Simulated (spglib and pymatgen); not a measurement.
Space group Pm-3m (No. 221); a = 4.989 Å, b = 4.989 Å, c = 4.989 Å, α = 90.00°, β = 90.00°, γ = 90.00°

```csv
atom,site,symmetry,x,y,z
Nd,3c,4/mm.m,0.0000,0.5000,0.5000
Tl,1a,m-3m,0.0000,0.0000,0.0000
```

In a 2×2×2 supercell of the conventional cell, repeated periodically, the Tl atom at (0.0000, 0.0000, 0.0000) of the first cell is replaced by Sc; no atom relaxes.

Question: Which space group has the crystal after this change?

Answer: Cubic, point group m-3m (order 48, from 48), Pearson symbol cP32. Sites in one of the equivalent settings:

Space group Pm-3m (No. 221); a = 9.9776 Å, b = 9.9776 Å, c = 9.9776 Å, α = 90.00°, β = 90.00°, γ = 90.00°

| atom | site | symmetry | x | y | z |
|---|---|---|---|---|---|
| Nd | 12i | m.m2 | 0.0000 | 0.2500 | 0.2500 |
| Nd | 12j | m.m2 | 0.2500 | 0.2500 | 0.5000 |
| Sc | 1a | m-3m | 0.0000 | 0.0000 | 0.0000 |
| Tl | 3d | 4/mm.m | 0.0000 | 0.0000 | 0.5000 |
| Tl | 3c | 4/mm.m | 0.0000 | 0.5000 | 0.5000 |
| Tl | 1b | m-3m | 0.5000 | 0.5000 | 0.5000 |

Coordinates from mp-1533 of the Materials Project (computed, not measured). Worked out with spglib and pymatgen to 0.01 Å.
